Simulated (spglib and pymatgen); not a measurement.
Film: DyOF, R-3m, hexagonal axes (No. 166), a = b = 3.7880 Å, c = 18.8687 Å, α = β = 90.00°, γ = 120.00°.

Substrate: MgO, Fm-3m (No. 225), a = b = c = 4.1940 Å, α = β = γ = 90.00°; face (110).

Question: How well do low-index faces of DyOF match MgO (110)? Give a small common cell within about 3 % in length and 1 % in angle.

Answer: Several could match; the one computed here: lattice matching after Zur and McGill, cells up to 250 Å², about 3 % in length and 1 % in angle, strain as put on the film; geometry alone, chemistry at the interface ignored.

```json
[
 {"film face": "(001)", "film meshes": "20", "substrate meshes": "20", "area (Å²)": "248.8", "side 1 (Å)": "10.27", "side 2 (Å)": "24.27", "angle (°)": "86.0", "strain 1 (%)": "+2.5", "strain 2 (%)": "-2.3"},
 {"film face": "(100)", "film meshes": "none", "substrate meshes": "–", "area (Å²)": "–", "side 1 (Å)": "–", "side 2 (Å)": "–", "angle (°)": "–", "strain 1 (%)": "–", "strain 2 (%)": "–"},
 {"film face": "(110)", "film meshes": "6", "substrate meshes": "19", "area (Å²)": "236.3", "side 1 (Å)": "12.93", "side 2 (Å)": "18.28", "angle (°)": "90.0", "strain 1 (%)": "-2.9", "strain 2 (%)": "-1.7"},
 {"film face": "(012)", "film meshes": "none", "substrate meshes": "–", "area (Å²)": "–", "side 1 (Å)": "–", "side 2 (Å)": "–", "angle (°)": "–", "strain 1 (%)": "–", "strain 2 (%)": "–"}
]
```

MgO: The structure is the DFT-relaxed one (GGA, GGA+U or r2SCAN) of Materials Project entry mp-1265.

Structure: Materials Project mp-1072208, relaxed with DFT. Analysis: spglib and pymatgen, 0.01 Å.
